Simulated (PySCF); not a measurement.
Gas-phase reaction: 2 GeHCl3 + H2 = 2 GeH2 + 6 Cl

Computed with PySCF and rigid-rotor harmonic-oscillator thermochemistry at 1 bar. † marks an energy on the PBE0/def2-TZVP geometry and frequencies; other levels use their own. CCSD(T) freezes the core. 6-31G* has spherical d functions here. Open shells (unrestricted): Cl (multiplicity 2); the rest are closed-shell singlets. Spin-orbit splitting is ignored; it lowers the true energy and changes the entropy of Cl. Ge: all electrons, no relativistic terms. GeH2: computed as isolated molecules; such fragments, hydroxides, amides, oligomers or adducts are transient or little studied in the gas. CCSD(T) isn't extrapolated to the basis-set limit.

CCSD(T)/def2-SVP† gives ΔH°(298 K) = 1781 kJ.

### Question
What do PBE/def2-SVP, HF/6-31G*, r2SCAN/def2-TZVP† give?

### Answer
PBE/def2-SVP: 1985 kJ; HF/6-31G*: 1383 kJ; r2SCAN/def2-TZVP†: 2024 kJ. For scale, ΔH°(298 K) is 1781 kJ at this level, 1982 kJ at ωB97M-V/def2-TZVP†, and runs from 1383 to 2294 kJ over the 20 levels computed.
